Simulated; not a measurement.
## SnH (chair-type functionalised monolayer): converging the G0W0 gap

How do accuracy and time trade against each other in G0W0 on SnH (chair-type functionalised monolayer)?

Calculated with an electronic-structure code; G0W0 on PBEsol, plane waves, PAW; PAW set soft_1.

Report form: the programs' logs are mostly left out.

## Step 1: The structure

The cell holds 4 atoms: 2 Sn and 2 H. Cell: a = 4.632 Å, b = 4.632 Å, c = 31.800 Å, α = 90.0°, β = 90.0°, γ = 120.0°. Vacuum lies along c.

The structure was relaxed with PBEsol. The runs that relaxed it are not among those shown. The Coulomb interaction is cut off across the vacuum.

## Step 2: 188 empty bands, screening to 27 eV

Now the one-shot GW correction: screening in the RPA, then the self-energy of the levels asked for. This step takes PAW set soft_1 files.

input.yaml

```yaml
crystal:
  lattice:
    - [4.6321156755, 0.0, 0.0]
    - [-2.3160578378, 4.0115298483, 0.0]
    - [0.0, 0.0, 31.8]
  atoms:
    - { symbol: Sn, position: [0.3333333333, 0.6666666667, 0.5129995773] }
    - { symbol: Sn, position: [0.6666666667, 0.3333333333, 0.4870004227] }
    - { symbol: H, position: [0.3333333333, 0.6666666667, 0.5673340556] }
    - { symbol: H, position: [0.6666666667, 0.3333333333, 0.4326659444] }
  periodic: [true, true, false]
kpoints:
  mp_grid: { grid: [3, 3, 1] }
hamiltonian:
  xc: pbesol
  pseudopotentials: { kind: paw, paw: { folder: soft_1 }, xc_functional: pbe }
scf:
  occupations: { method: fixed }
gw:
  n_empty_bands: 188
  ecut_chi: 27.0
  qp_bands: [v2, c2]
  qp_kpoints: band_edges
  screening: { model: contour_deformation }
```

The run is started by

```console
$ dft run input.yaml --threads 8 --pin off --max-ram 17510MiB --backend cpu --events-out ev --progress --plain --runs-dir out
```

Elapsed: 7.8 s, on 8 threads of Arm Neoverse V1, shared host; peak memory 1.2 GiB; 53 s of CPU time.

Numbers from this step:

- bands summed: 203
- plane waves in the screening matrix: 153
- q-points in the mesh: 9
- G0W0 gap on the mesh: 0.9429 eV
- k of the valence top: 0, 0, 0
- k of the conduction bottom: 0, 0, 0
- starting gap on the mesh: 0.5767 eV
- Z at the valence top: 0.6667
- Z at the conduction bottom: 0.6702
- least direct G0W0 gap on the computed points: 0.9429 eV

The gap on the mesh goes from 0.58 eV to 0.94 eV, a correction of +0.37 eV. Between the two edge states, bare exchange in place of the xc potential would open the gap by 5.47 eV, and correlation takes back 5.10 eV.

## Step 3: 532 empty bands, screening to 54 eV

Bands and screening cutoff are moved together, since each hides the error of the other.

Changes to input.yaml since step 2:

```diff
@@ -19,4 +19,4 @@
 gw:
-  n_empty_bands: 188
-  ecut_chi: 27.0
+  n_empty_bands: 532
+  ecut_chi: 54.0
   qp_bands: [v2, c2]
```

Run time: 38 s. Hardware: 8 threads; peak memory 3.7 GiB; 4.2 min of CPU time.

This step gave:

```yaml
bands_summed: 547
plane_waves_in_the_screening_matrix: 537
q_points_in_the_mesh: 9
g0w0_gap_on_the_mesh: 1.010 eV
k_of_the_valence_top: 0, 0, 0
k_of_the_conduction_bottom: 0, 0, 0
starting_gap_on_the_mesh: 0.5767 eV
z_at_the_valence_top: 0.6620
z_at_the_conduction_bottom: 0.6676
least_direct_g0w0_gap_on_the_computed_points: 1.010 eV
```

Against the run with 3×3×1 mesh, 188 empty bands, screening to 27 eV, PAW set soft_1 files, the gap moves by +0.07 eV.

## Step 4: 1145 empty bands, screening to 90 eV

Changes to input.yaml since step 3:

```diff
@@ -18,5 +18,6 @@
   occupations: { method: fixed }
+  convergence: { dr2_threshold: 1.0e-10 }
 gw:
-  n_empty_bands: 532
-  ecut_chi: 54.0
+  n_empty_bands: 1145
+  ecut_chi: 90.0
   qp_bands: [v2, c2]
```

The job ended after 2.9 min (8 threads; peak memory 9.8 GiB; 20 min of CPU time).

Numbers from this step:

- bands summed: 1160
- plane waves in the screening matrix: 1177
- G0W0 gap on the mesh: 0.9985 eV
- k of the valence top: 0, 0, 0
- k of the conduction bottom: 0, 0, 0
- starting gap on the mesh: 0.5768 eV
- least direct G0W0 gap on the computed points: 0.9985 eV

Against the run with 3×3×1 mesh, 532 empty bands, screening to 54 eV, PAW set soft_1 files, the gap moves by −0.011 eV.

## Step 5: 2104 empty bands, screening to 135 eV

Changes to input.yaml since step 4:

```diff
@@ -18,6 +18,5 @@
   occupations: { method: fixed }
-  convergence: { dr2_threshold: 1.0e-10 }
 gw:
-  n_empty_bands: 1145
-  ecut_chi: 90.0
+  n_empty_bands: 2104
+  ecut_chi: 135.0
   qp_bands: [v2, c2]
```

Elapsed: 11 min, on 8 threads; peak memory 8.6 GiB; 85 min of CPU time.

This step gave:

```yaml
bands_summed: 2119
plane_waves_in_the_screening_matrix: 2155
g0w0_gap_on_the_mesh: 0.9884 eV
k_of_the_valence_top: 0, 0, 0
k_of_the_conduction_bottom: 0, 0, 0
starting_gap_on_the_mesh: 0.5767 eV
least_direct_g0w0_gap_on_the_computed_points: 0.9884 eV
```

Against the run with 3×3×1 mesh, 1145 empty bands, screening to 90 eV, PAW set soft_1 files, the gap moves by −0.010 eV.

## Step 6: Changing the k mesh: 6×6×1 mesh, 532 empty bands, screening to 54 eV, PAW set soft_1 files

A second mesh at equal bands and cutoff isolates the sampling error. Bands and cutoff differ from the step before, so it is read against an earlier run that matches them.

Changes to input.yaml since step 5:

```diff
@@ -12,3 +12,3 @@
 kpoints:
-  mp_grid: { grid: [3, 3, 1] }
+  mp_grid: { grid: [6, 6, 1] }
 hamiltonian:
@@ -19,4 +19,4 @@
 gw:
-  n_empty_bands: 2104
-  ecut_chi: 135.0
+  n_empty_bands: 532
+  ecut_chi: 54.0
   qp_bands: [v2, c2]
```

Run time: 2.2 min. Hardware: 8 threads; peak memory 7.9 GiB; 17 min of CPU time.

This step gave:

| Item | Value |
| --- | --- |
| bands summed | 547 |
| plane waves in the screening matrix | 537 |
| G0W0 gap on the mesh | 1.172 eV |
| k of the valence top | 0, 0, 0 |
| k of the conduction bottom | 0, 0, 0 |
| starting gap on the mesh | 0.6027 eV |
| least direct G0W0 gap on the computed points | 1.172 eV |

Against the run with 3×3×1 mesh, 532 empty bands, screening to 54 eV, PAW set soft_1 files, the gap moves by +0.16 eV, while the start moved by +0.03 eV.

## Step 7: Convergence and cost

Times are wall times on 8 threads of Arm Neoverse V1, shared host, good to a factor of about two.

| mesh | files | frequency | bands summed | cutoff (eV) | start (eV) | G0W0 (eV) | time | host memory (GiB) |
| --- | --- | --- | --- | --- | --- | --- | --- | --- |
| 3×3×1 | PAW set soft_1 | contour deformation | 203 | 27 | 0.577 | 0.943 | 7.8 s | 1.2 |
| 3×3×1 | PAW set soft_1 | contour deformation | 547 | 54 | 0.577 | 1.010 | 38 s | 3.7 |
| 3×3×1 | PAW set soft_1 | contour deformation | 1160 | 90 | 0.577 | 0.998 | 2.9 min | 9.8 |
| 3×3×1 | PAW set soft_1 | contour deformation | 2119 | 135 | 0.577 | 0.988 | 11 min | 8.6 |
| 6×6×1 | PAW set soft_1 | contour deformation | 547 | 54 | 0.603 | 1.172 | 2.2 min | 7.9 |

How the two edges are built up, in eV (the quasiparticle level is the starting level plus Σx plus Σc less Vxc):

| run | edge | start | Σx | Σc | Vxc | Z | QP |
| --- | --- | --- | --- | --- | --- | --- | --- |
| 203 bands | valence top | -4.86 | -14.50 | 1.75 | -13.05 | 0.67 | -4.57 |
| 203 bands | conduction bottom | -4.28 | -9.41 | -3.35 | -13.42 | 0.67 | -3.62 |
| 547 bands | valence top | -4.86 | -14.50 | 1.39 | -13.05 | 0.66 | -4.92 |
| 547 bands | conduction bottom | -4.28 | -9.41 | -3.64 | -13.42 | 0.67 | -3.91 |
| 1160 bands | valence top | -4.86 | -14.50 | 1.20 | -13.05 | 0.66 | -5.11 |
| 1160 bands | conduction bottom | -4.28 | -9.41 | -3.84 | -13.42 | 0.67 | -4.11 |
| 2119 bands | valence top | -4.86 | -14.50 | 1.10 | -13.05 | 0.66 | -5.22 |
| 2119 bands | conduction bottom | -4.28 | -9.41 | -3.96 | -13.42 | 0.67 | -4.23 |

## Step 8: Outcome

```json
{
  "203 bands, 27 eV": "0.943 eV",
  "547 bands, 54 eV": "1.010 eV",
  "1160 bands, 90 eV": "0.998 eV",
  "2119 bands, 135 eV": "0.988 eV",
  "estimated limit in bands and cutoff": "0.98 eV",
  "mesh and start": "3×3×1, PBEsol"
}
```

**Reading.** A line in one over the bands through the two highest rungs gives 0.98 eV, −0.01 eV from the top rung; the pair below gives 0.99 eV, in fair agreement. The rungs stand 0.03 eV (203 bands), 0.03 eV (547 bands), 0.02 eV (1160 bands) and 0.01 eV (2119 bands) from it. From 203 to 2119 bands the gap moves by +0.05 eV while the time grows 83-fold. Σc changes by −0.65 eV at the valence top and −0.61 eV at the conduction bottom, so the levels themselves move more than the gap between them. On the 6×6×1 mesh in place of 3×3×1 the gap differs by +0.16 eV, of which +0.03 eV is already in the start. The cheapest rung within 0.1 eV of this estimate is that with 203 bands (7.8 s). The mesh in the plane is coarse for a sheet; gap and any exciton binding can still move on denser ones. The many-body steps are scalar-relativistic: spin-orbit coupling is not in them.

[Paths, hosts, dates, memory and timing lines, banners, echoed tables and standing remarks are left out of the program output.]

[Logs are printed without paths, hosts, clocks, repeated set-up lines and the standing remarks that a program may print on its own settings, such as how far it seeks lower states.]

[Runs of the session that timed out or met a known fault of the program may be left out.]

[Cells called generated may have been cut or substituted from an entry of the Crystallography Open Database or the Materials Project.]

[Hosts, paths, dates, database ids (printed as entryN), source tags and the programs' standing remarks are cut or masked in the printed files.]
